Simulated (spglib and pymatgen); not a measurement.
```
CELL_PARAMETERS angstrom
      1.93335    -8.27262     0.00000
      1.93335     8.27262     0.00000
      0.00000     0.00000     3.85327
ATOMIC_POSITIONS crystal
  Lu 0.89458 0.10542 0.75000
  Lu 0.10542 0.89458 0.25000
  Si 0.54019 0.45981 0.75000
  Si 0.45981 0.54019 0.25000
  Si 0.25004 0.74996 0.75000
  Si 0.74996 0.25004 0.25000
  Ni 0.67423 0.32577 0.75000
  Ni 0.32577 0.67423 0.25000
```

Task: Give the reciprocal lattice vectors (with 2π) and the volume of the Brillouin zone.

Result: rows in 1/Å:
```
 1.6249  -0.3798   0.0000
 1.6249   0.3798   0.0000
 0.0000   0.0000   1.6306
```

Zone volume 2.012 Å⁻³.

Task: Reduce the Γ-centred 6×6×6 Monkhorst–Pack mesh by symmetry and time reversal: how many points are left?

Result: 52 of 216.

Coordinates from mp-973633 of the Materials Project (computed, not measured). Worked out with spglib and pymatgen to 0.01 Å.
